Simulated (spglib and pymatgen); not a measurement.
Simulated powder pattern, Fe Kα, λ = 1.93735 Å (kinematic, ideal powder, no thermal factors, no anomalous dispersion; the 14 strongest lines at most, above 1 %, up to 2θ = 90°):

```tsv
2θ (°)	I/Imax (%)
27.19	26
32.69	70
35.10	35
39.48	87
43.02	23
44.08	19
48.72	37
48.87	14
52.16	100
55.95	24
60.04	21
64.56	13
68.50	17
82.05	24
```

Q: Which structure gives this pattern?
A) Gd3B7W, Cmcm (No. 63), a = 3.4900 Å, b = 16.1410 Å, c = 9.5213 Å, α = β = γ = 90.00°
B) Fe2B2O5, P-1 (No. 2), a = 3.2118 Å, b = 6.1798 Å, c = 9.3022 Å, α = 104.31°, β = 90.26°, γ = 91.56°
C) Gd(BRh)4, P4₂/nmc, origin choice 1 (No. 137), a = b = 5.3505 Å, c = 7.4829 Å, α = β = γ = 90.00°
D) GdFeB4, Pbam (No. 55), a = 5.9240 Å, b = 11.4717 Å, c = 3.4423 Å, α = β = γ = 90.00°

A: D, GdFeB4, Pbam (No. 55), a = 5.9240 Å, b = 11.4717 Å, c = 3.4423 Å, α = β = γ = 90.00°

Other candidates: Gd(BRh)4, DFT-relaxed, Materials Project mp-1106078; Gd3B7W, DFT-relaxed, Materials Project mp-1190670; Fe2B2O5, DFT-relaxed, Materials Project mp-19333.

Structure: Materials Project mp-866656, relaxed with DFT. By spglib and pymatgen, symprec 0.01 Å.
